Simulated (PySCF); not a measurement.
dichlorodifluoromethane cation (CCl2F2), SMILES FC(F)(Cl)Cl (connectivity only; charge and spin as stated), charge +1, multiplicity 2. Atoms are numbered in the order given.

```xyz
5

F      0.0000     1.0731     1.2319
C      0.0000     0.0000     0.5274
F      0.0000    -1.0731     1.2319
Cl    -1.3163     0.0000    -0.7453
Cl     1.3163     0.0000    -0.7453
```
Charge +1, spin multiplicity 2.

The structure is a stationary point at B3LYP-D3(BJ)/def2-SVP. The spin state was assumed, not searched.

Method: PBE0/pcH-1 (PySCF).

Unrestricted Kohn–Sham, ⟨S²⟩ = 0.754. Hyperfine tensors hold the contact and dipolar terms, without spin-orbit corrections.

Computed hyperfine couplings:
```json
[
 {"nucleus": "19F no. 1", "A(iso) (MHz)": "-15.1", "A(iso) (G)": "-5.4", "dipolar principal values (MHz)": "-5.8, -0.6, 6.4"},
 {"nucleus": "13C no. 2", "A(iso) (MHz)": "-18.3", "A(iso) (G)": "-6.5", "dipolar principal values (MHz)": "-1.6, 0.0, 1.6"},
 {"nucleus": "19F no. 3", "A(iso) (MHz)": "-15.1", "A(iso) (G)": "-5.4", "dipolar principal values (MHz)": "-5.8, -0.6, 6.4"},
 {"nucleus": "35Cl no. 4", "A(iso) (MHz)": "18.4", "A(iso) (G)": "6.6", "dipolar principal values (MHz)": "-100.2, -98.8, 199.0"},
 {"nucleus": "35Cl no. 5", "A(iso) (MHz)": "18.4", "A(iso) (G)": "6.6", "dipolar principal values (MHz)": "-100.2, -98.8, 199.0"}
]
```

Question: And the g tensor (effective nuclear charges for spin-orbit coupling, GIAO)? (An estimate is asked for; the answer gives what the named calculation found.)

Answer: principal values 2.0045, 2.0511, 2.0562; isotropic 2.0373.
